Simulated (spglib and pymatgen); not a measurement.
A powder of K2NaCrF6 is cubic.

Simulated powder pattern, Cu Kα, λ = 1.54184 Å (kinematic, ideal powder, no thermal factors, no anomalous dispersion; the 18 strongest lines at most, above 1 %, up to 2θ = 90°):

```tsv
2θ (°)	I/Imax (%)
18.23	31
21.07	12
29.98	100
35.31	5.3
36.93	34
42.91	86
48.27	3.7
53.22	33
56.73	6.3
62.30	44
65.50	3.8
66.55	1.3
70.66	16
74.68	6.3
78.62	13
81.53	2.9
86.35	17
89.23	1.4
```

Index the lines and give the lattice centring and cell parameters.

With 1/d² = (h² + k² + l²)/a², the values of sin²θ stand in the ratios 3 : 4 : 8 : 11 : 12 : 16 : 20 : 24 : 27 : 32 : 35 : 36 : 40 : 44 : 48 : 51 : 56 : 59. Centring F, a = b = c = 8.4312 Å, α = β = γ = 90.00°. Lines: 18.23° (111), 21.07° (200), 29.98° (220), 35.31° (311), 36.93° (222), 42.91° (400), 48.27° (420), 53.22° (422), 56.73° (511)+(333), 62.30° (440), 65.50° (531), 66.55° (442)+(600), 70.66° (620), 74.68° (622), 78.62° (444), 81.53° (551)+(711), 86.35° (642), 89.23° (553). The structure behind the pattern has space group Fm-3m (No. 225); the lines alone need not fix it.

The structure is the DFT-relaxed one (GGA, GGA+U or r2SCAN) of Materials Project entry mp-554252. (spglib and pymatgen; tolerance 0.01 Å.)
